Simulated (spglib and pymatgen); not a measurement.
## NbRh in Pmma

Space group Pmma (No. 51); a = 4.579 Å, b = 2.831 Å, c = 4.917 Å, α = β = γ = 90.00°

```csv
atom,site,symmetry,x,y,z
Nb,2e,mm2,0.7500,0.0000,0.2004
Rh,2f,mm2,0.2500,0.5000,0.3115
```

Question: Expand the sites to the full conventional cell.

Answer: 4 atoms, in fractional coordinates:

| atom | x | y | z |
|---|---|---|---|
| Nb | 0.2500 | 0.0000 | 0.7996 |
| Nb | 0.7500 | 0.0000 | 0.2004 |
| Rh | 0.2500 | 0.5000 | 0.3115 |
| Rh | 0.7500 | 0.5000 | 0.6885 |

The structure is the DFT-relaxed one (GGA, GGA+U or r2SCAN) of Materials Project entry mp-11515. Analysis: spglib and pymatgen, 0.01 Å.
